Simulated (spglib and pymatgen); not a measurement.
# SiHg₃(SF₃)₂ in P-3m1

```cif
data_F6Hg3S2Si
_chemical_formula_sum 'Si1 Hg3 S2 F6'
_space_group_name_H-M_alt 'P-3m1'
_space_group_IT_number 164
_space_group_name_Hall '-P 3 2"'
_cell_length_a 7.40494
_cell_length_b 7.40494
_cell_length_c 4.90985
_cell_angle_alpha 90.000
_cell_angle_beta 90.000
_cell_angle_gamma 120.000
loop_
_atom_site_label
_atom_site_type_symbol
_atom_site_symmetry_multiplicity
_atom_site_Wyckoff_symbol
_atom_site_fract_x
_atom_site_fract_y
_atom_site_fract_z
_atom_site_occupancy
Si1 Si 1 b 0.00000 0.00000 0.50000 1
Hg1 Hg 3 e 0.00000 0.50000 0.00000 1
S1 S 2 d 0.33333 0.66667 0.21395 1
F1 F 6 i 0.11023 0.22045 0.29876 1
```

### Question
Describe the stacking of atomic layers parallel to (100) and the surface mesh of an ideal cut.

### Answer
Surface mesh 4.910 Å × 7.405 Å, angle 90.0°, area 36.36 Å². The stacking repeats (up to a lateral shift) every 6.413 Å. Layers (atoms within 0.1 Å grouped), per mesh:

```
layer  height (Å)  atoms  gap to next (Å)
-----  ----------  -----  ---------------
1            0.00    Hg2             1.07
2            1.07      S             0.72
3            1.79      F             0.71
4            2.50     F2             0.71
5            3.21  Si Hg             0.71
6            3.91     F2             0.71
7            4.62      F             0.72
8            5.34      S             1.07
```

Coordinates from mp-555194 of the Materials Project (computed, not measured). Worked out with spglib and pymatgen to 0.01 Å.
